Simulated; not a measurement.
Bond length: PBE against PBE0 for 6 species with Al–F bonds (Å; each level at its own relaxed geometries; where no basis is named, def2-SVP; DFT functionals carry a dispersion term only where D3 is named).

```
species                         quantity    PBE   PBE0  PBE − PBE0
------------------------  --------------  -----  -----  ----------
Al2(mu-OH)2F4, singlet    mean Al–F bond  1.671  1.657      +0.014
Al2(mu-Br)2F4, singlet    mean Al–F bond  1.667  1.652      +0.015
Al2(mu-F)2Cl4, singlet    mean Al–F bond  1.846  1.827      +0.018
Al2(mu-F)2Br4, singlet    mean Al–F bond  1.851  1.832      +0.019
Al2(mu-F)2(OH)4, singlet  mean Al–F bond  1.845  1.827      +0.019
Al2(mu-F)2(Me)4, singlet  mean Al–F bond  1.872  1.854      +0.019
```

Over these rows PBE lies above PBE0 in 6 and below it in 0. Mean signed difference +0.017 Å (median +0.019), mean absolute 0.017 Å. Range: +0.014 (Al2(mu-OH)2F4, singlet) to +0.019 (Al2(mu-F)2Br4, singlet); nearest: Al2(mu-OH)2F4, singlet.

PBE0 is itself an approximate functional, so these are differences between two approximations. How the rows were picked: each rests on the lowest structure that PBE0 found for a species, here main-group singlets alone whose bonds of this kind lie within 0.06 Å of each other, and only if it has the bonds drawn (isomer and cluster sets apart). 6 such values of this class stand on points that pass the checks (modes over 15 cm⁻¹, clear bonding, no singlet with degenerate open orbitals and, where defined, T1 under 0.022 for singlets or 0.03 for open shells and <S²> within 0.1 of the pure value); species with a large T1 in CCSD(T) are not taken. For 6 of them PBE reaches like points (same bonds, angles within 12°, torsions within 30°, angle sums at three-coordinate atoms within 8°) that pass too. All of them are shown. Differences are taken before rounding.
